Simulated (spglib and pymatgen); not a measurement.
Space group Pnma (No. 62); a = 5.2832 Å, b = 7.4695 Å, c = 5.2813 Å, α = 90.00°, β = 90.00°, γ = 90.00°

```
atom  site  symmetry       x       y       z
----  ----  --------  ------  ------  ------
Sm      4c       .m.  0.0280  0.2500  0.9932
Al      4b        -1  0.0000  0.0000  0.5000
O       8d         1  0.2228  0.5354  0.2235
O       4c       .m.  0.4903  0.2500  0.0663
```

**Question.** Expand the sites to the full conventional cell.

**Answer.** 20 atoms, in fractional coordinates:

```json
[
 {"atom": "Sm", "x": "0.0280", "y": "0.2500", "z": "0.9932"},
 {"atom": "Sm", "x": "0.4720", "y": "0.7500", "z": "0.4932"},
 {"atom": "Sm", "x": "0.5280", "y": "0.2500", "z": "0.5068"},
 {"atom": "Sm", "x": "0.9720", "y": "0.7500", "z": "0.0068"},
 {"atom": "Al", "x": "0.0000", "y": "0.0000", "z": "0.5000"},
 {"atom": "Al", "x": "0.0000", "y": "0.5000", "z": "0.5000"},
 {"atom": "Al", "x": "0.5000", "y": "0.0000", "z": "0.0000"},
 {"atom": "Al", "x": "0.5000", "y": "0.5000", "z": "0.0000"},
 {"atom": "O", "x": "0.2228", "y": "0.5354", "z": "0.2235"},
 {"atom": "O", "x": "0.2228", "y": "0.9646", "z": "0.2235"},
 {"atom": "O", "x": "0.2772", "y": "0.0354", "z": "0.7235"},
 {"atom": "O", "x": "0.2772", "y": "0.4646", "z": "0.7235"},
 {"atom": "O", "x": "0.7228", "y": "0.5354", "z": "0.2765"},
 {"atom": "O", "x": "0.7228", "y": "0.9646", "z": "0.2765"},
 {"atom": "O", "x": "0.7772", "y": "0.0354", "z": "0.7765"},
 {"atom": "O", "x": "0.7772", "y": "0.4646", "z": "0.7765"},
 {"atom": "O", "x": "0.0097", "y": "0.7500", "z": "0.5663"},
 {"atom": "O", "x": "0.4903", "y": "0.2500", "z": "0.0663"},
 {"atom": "O", "x": "0.5097", "y": "0.7500", "z": "0.9337"},
 {"atom": "O", "x": "0.9903", "y": "0.2500", "z": "0.4337"}
]
```

Structure: Materials Project mp-7405, relaxed with DFT. (spglib and pymatgen; tolerance 0.01 Å.)
